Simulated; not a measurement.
**How a calculation on VSe (Pm-3m, 2 atoms in the cell) responds to its settings**

```
VSe
1.0
    3.26785     0.00000     0.00000
    0.00000     3.26785     0.00000
    0.00000     0.00000     3.26785
V Se
1 1
Cartesian
  0.00000   0.00000   0.00000
  1.63392   1.63392   1.63392
```
Moments meant for the start (each program seeds them in its own way; μB, in the order of the atoms V Se): 2.0 0.0.

Base run A: PBE, harder PAW files (source: dft), self-consistent single point.

Its settings: basis.ecutwfc = 840 eV; kpoints.mp_grid.grid = 5 5 5; hamiltonian.xc = pbe; hamiltonian.pseudopotentials = {kind: paw, source: dft}; magnetization.spin_polarized = true; scf.occupations.method = gaussian; scf.occupations.width = 0.2 eV.

The starting cell was generated: these elements placed on a structure prototype, without a prior relaxation; it need not be a known phase or ordering of this composition. With one magnetic atom in the cell only a parallel order is possible. In the base run, with a pressure of about -13 GPa the cell is away from its equilibrium volume at this level. The program's pressure includes its estimate of the finite-basis (Pulay) stress. Without a gap this mesh is coarse (it stands for a supercell whose shortest vector is 16 Å).

ΔF is the free energy per atom less that of run A. 

The first pressure column holds the program's estimate of the finite-basis (Pulay) stress, which hides part of the cutoff error; the other is without it.

In some runs the Pulay estimate is large (up to 19 GPa), a sign of a cutoff far from converged.

Runs:
- B: lattice scaled by 0.97
- C: lattice scaled by 0.97; basis.ecutwfc: 840 eV → 505 eV
- D: lattice scaled by 0.985
- E: lattice scaled by 0.985; basis.ecutwfc: 840 eV → 505 eV
- F: lattice scaled by 1.015
- G: lattice scaled by 1.015; basis.ecutwfc: 840 eV → 505 eV
- H: lattice scaled by 1.03
- I: lattice scaled by 1.03; basis.ecutwfc: 840 eV → 505 eV
- J: basis.ecutwfc: 840 eV → 505 eV

```
run  ΔF (meV/atom)  pressure (GPa)  size of the net moment (μB/atom)  pressure at a fixed set of plane waves (GPa)
---  -------------  --------------  --------------------------------  --------------------------------------------
A             0.00          -12.80                              0.65                                        -12.81
B            -97.6           -6.88                              0.50                                         -6.88
C            217.0           -8.29                              0.50                                        -27.52
D            -56.6          -10.41                              0.56                                        -10.41
E            255.4          -11.51                              0.57                                        -29.89
F             41.0           -6.94                              1.35                                         -6.94
G            356.0           -6.95                              1.35                                        -24.90
H             81.1           -8.43                              1.42                                         -8.43
I            394.6           -8.37                              1.42                                        -25.53
J            321.9          -13.23                              0.65                                        -31.92
```

Run J against A: The free energy rises by 322 meV/atom, the pressure goes from -12.80 to -13.23 GPa and the size of the net moment stays at 0.65 μB/atom.

Run D against A: The free energy falls by 56.6 meV/atom, the pressure goes from -12.80 to -10.41 GPa and the size of the net moment goes from 0.65 to 0.56 μB/atom.

Run H against A: The free energy goes up by 81.1 meV/atom, the pressure goes from -12.80 to -8.43 GPa and the size of the net moment goes from 0.65 to 1.42 μB/atom.

Keys are those of the program.
